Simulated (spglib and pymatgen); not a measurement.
Space group P6₃/mmc (No. 194); a = 5.6009 Å, b = 5.6009 Å, c = 4.4898 Å, α = 90.00°, β = 90.00°, γ = 120.00°

```
atom  site  symmetry       x       y       z
----  ----  --------  ------  ------  ------
V       6h       mm2  0.2994  0.1497  0.2500
Sn      2c      -6m2  0.3333  0.6667  0.2500
```

**Question.** Compute the powder pattern for Ag Kα radiation (λ = 0.560885 Å).

**Answer.** Simulated powder pattern, Ag Kα, λ = 0.560885 Å (kinematic, ideal powder, no thermal factors, no anomalous dispersion; the 30 strongest lines at most, above 1 %, up to 2θ = 30°):

| 2θ (°) | I/Imax (%) | hkl |
|---|---|---|
| 6.63 | 1.4 | (1 0 -1 0) |
| 9.77 | 29 | (1 0 -1 1) |
| 11.49 | 11 | (1 1 -2 0) |
| 13.28 | 24 | (2 0 -2 0) |
| 14.35 | 27 | (0002) |
| 15.10 | 100 | (2 0 -2 1) |
| 17.60 | 6.4 | (2 1 -3 0) |
| 18.43 | 6.4 | (1 1 -2 2) |
| 19.02 | 4.0 | (2 1 -3 1) |
| 19.60 | 15 | (2 0 -2 2) |
| 19.98 | 2.0 | (3 0 -3 0) |
| 21.25 | 2.5 | (3 0 -3 1) |
| 22.62 | 3.1 | (1 0 -1 3) |
| 22.78 | 5.9 | (2 1 -3 2) |
| 23.11 | 16 | (2 2 -4 0) |
| 24.68 | 2.2 | (3 0 -3 2) |
| 25.14 | 6.6 | (3 1 -4 1) |
| 25.44 | 20 | (2 0 -2 3) |
| 26.74 | 2.5 | (4 0 -4 0) |
| 27.31 | 19 | (2 2 -4 2) |
| 27.72 | 12 | (4 0 -4 1) |
| 28.00 | 1.4 | (2 1 -3 3) |
| 28.94 | 2.9 | (0004) |

Coordinates from mp-22211 of the Materials Project (computed, not measured). Worked out with spglib and pymatgen to 0.01 Å.
